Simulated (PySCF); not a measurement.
BH3Na, SMILES [BH3-][Na], charge -1. Atoms are numbered in the order given.

```xyz
5

B      0.0000     0.0000    -1.7029
Na     0.0000     0.0000     1.2597
H      1.0367    -0.5985    -1.7808
H      0.0000     1.1971    -1.7808
H     -1.0367    -0.5985    -1.7808
```
Charge -1, spin multiplicity 1.

The structure is a stationary point at B3LYP-D3(BJ)/def2-TZVPD.

Two levels are set side by side: PBE/pcSseg-2 (PySCF) and KT2/pcSseg-2 (PySCF). GIAO shifts against BF3 (¹¹B), TMS (¹H) at the same level; non-relativistic, no solvent, atoms listed together averaged. Differences are taken from unrounded values.

```json
[
 {"quantity": "δ(¹¹B) of B1 (ppm)", "KT2": "-25.8"},
 {"quantity": "δ(¹H) of H3, H4, H5 (ppm)", "KT2": "3.25"}
]
```

Q: What does PBE give, and how far is it from KT2? (An estimate is asked for; the answer gives what the named calculation found.)

A: 
```
quantity                     PBE  PBE minus KT2
-------------------------  -----  -------------
δ(¹¹B) of B1 (ppm)         -25.0            0.8
δ(¹H) of H3, H4, H5 (ppm)   3.47           0.22
```

Rough cost on one machine, each run with all the roots and properties that it gave: KT2 against PBE within a factor of 2.
